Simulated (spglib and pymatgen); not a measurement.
## LaAl5Ni2 in Immm

Space group Immm (No. 71); a = 4.0045 Å, b = 7.0142 Å, c = 9.6509 Å, α = β = γ = 90.00°

```tsv
atom	site	symmetry	x	y	z
La	2a	mmm	0.0000	0.0000	0.0000
Al	2d	mmm	0.0000	0.5000	0.0000
Al	8l	m..	0.0000	0.1886	0.3393
Ni	4j	mm2	0.0000	0.5000	0.2357
```

The cell is strained by +3 % along [111]; perpendicular directions and fractional coordinates are kept.

Problem. Which space group has the crystal after this change?

Solution. Triclinic, point group -1 (order 2, from 8), Pearson symbol aP8. Sites in one of the equivalent settings:

Space group P-1 (No. 2); a = 4.017 Å, b = 6.298 Å, c = 6.413 Å, α = 67.69°, β = 72.77°, γ = 71.73°

```csv
atom,site,symmetry,x,y,z
La,1a,-1,0.0000,0.0000,0.0000
Al,1g,-1,0.0000,0.5000,0.5000
Al,2i,1,0.6607,0.5279,0.1507
Al,2i,1,0.6607,0.1507,0.5279
Ni,2i,1,0.2357,0.2643,0.2643
```

Coordinates from mp-1080524 of the Materials Project (computed, not measured). Analysis: spglib and pymatgen, 0.01 Å.
